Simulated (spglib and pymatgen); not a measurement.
Space group Imm2 (No. 44); a = 2.6606 Å, b = 8.5894 Å, c = 4.6435 Å, α = β = γ = 90.00°

```tsv
atom	site	symmetry	x	y	z
Li	2a	mm2	0.0000	0.0000	0.9875
Rh	4d	m..	0.0000	0.2445	0.3057
Rh	2b	mm2	0.5000	0.0000	0.4982
```

### Question
What layers does a cut along (001) meet, and what is the surface unit cell?

### Answer
Surface mesh 2.661 Å × 8.589 Å, angle 90.0°, area 22.85 Å². The stacking repeats (up to a lateral shift) every 2.322 Å. Layers (atoms within 0.1 Å grouped), per mesh:

```json
[
 {"layer": "1", "height (Å)": "0.00", "atoms": "Rh2", "gap to next (Å)": "0.87"},
 {"layer": "2", "height (Å)": "0.87", "atoms": "Li Rh", "gap to next (Å)": "1.45"}
]
```

Structure: Materials Project mp-1001787, relaxed with DFT. Analysis: spglib and pymatgen, 0.01 Å.
